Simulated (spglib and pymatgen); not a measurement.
A powder of Be₄B is tetragonal.

Simulated powder pattern, Cu Kα, λ = 1.54184 Å (kinematic, ideal powder, no thermal factors, no anomalous dispersion; the 18 strongest lines at most, above 1 %, up to 2θ = 90°):

| 2θ (°) | I/Imax (%) |
|---|---|
| 25.42 | 1.1 |
| 29.50 | 55 |
| 37.09 | 11 |
| 37.90 | 3.5 |
| 40.11 | 5.6 |
| 46.20 | 5.4 |
| 52.22 | 3.8 |
| 54.68 | 59 |
| 55.17 | 100 |
| 59.53 | 7.8 |
| 63.36 | 7.1 |
| 66.32 | 2.5 |
| 67.93 | 2.3 |
| 79.01 | 5.1 |
| 81.01 | 20 |
| 82.63 | 5.2 |
| 85.11 | 5.9 |
| 88.48 | 1.5 |

Question: Index the lines and give the lattice centring and cell parameters.

Answer: Centring P, a = 3.357 Å, b = 3.357 Å, c = 7.007 Å, α = 90.00°, β = 90.00°, γ = 90.00°. Lines: 25.42° (002), 29.50° (101), 37.09° (102), 37.90° (110), 40.11° (111), 46.20° (112), 52.22° (004), 54.68° (200), 55.17° (113), 59.53° (104), 63.36° (211), 66.32° (114), 67.93° (212), 79.01° (204), 81.01° (220), 82.63° (006), 85.11° (214), 88.48° (301). The structure behind the pattern has space group P4/nmm, origin choice 1 (No. 129); the lines alone need not fix it.

Coordinates from mp-27757 of the Materials Project (computed, not measured). Worked out with spglib and pymatgen to 0.01 Å.
